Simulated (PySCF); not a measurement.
Gas-phase reaction: 2 SiCl + H₂ → 2 SiHCl

Energies from PySCF, thermal terms from the rigid-rotor harmonic-oscillator model, ideal gas at 1 bar. † marks an energy on the PBE0/def2-TZVP geometry and frequencies; other levels use their own. MP2 and CCSD(T) freeze the core. 6-31G* has spherical d functions here. Open shells (unrestricted): SiCl (multiplicity 2, electronic degeneracy 4); the rest are closed-shell singlets. Spin-orbit splitting is ignored; it lowers the true energy and changes the entropy of SiCl. B3LYP is the form with VWN-RPA correlation. SiHCl: computed as isolated molecules; such fragments, hydroxides, amides, oligomers or adducts are transient or little studied in the gas. MP2 isn't extrapolated to the basis-set limit; its ΔH°(298 K) is -168.3 kJ in def2-SVP and -177.7 kJ in def2-TZVPP. CCSD(T) isn't extrapolated to the basis-set limit; its ΔH°(298 K) is -171.3 kJ in def2-SVP and -177.4 kJ in def2-TZVPP. The harmonic model lacks anharmonicity and excited electronic states, which grow with temperature; levels with a mode under 35 cm⁻¹ are left out.

| level | ΔE electronic, kJ | ΔH°(298 K), kJ | ΔS°(298 K), J/K | ΔG°(2000 K), kJ |
|---|---|---|---|---|
| B3LYP/6-31G* | -162 | -160 | -105 | 62 |
| B3LYP/def2-TZVP† | -168 | -166 | -105 | 55 |
| BLYP/def2-TZVP† | -160 | -158 | -105 | 63 |
| CCSD(T)/def2-TZVPP† | -179 | -177 | -105 | 44 |
| MP2/def2-SVP† | -170 | -168 | -105 | 53 |
| PBE/def2-SVP | -172 | -171 | -105 | 49 |
| PBE0/def2-SVP† | -173 | -172 | -105 | 50 |
| PBE0/def2-TZVP | -169 | -167 | -105 | 54 |
| LDA/def2-TZVP† | -208 | -206 | -105 | 15 |
ΔH° is lowest at LDA/def2-TZVP† and highest at BLYP/def2-TZVP†. No reference value is set beside these.
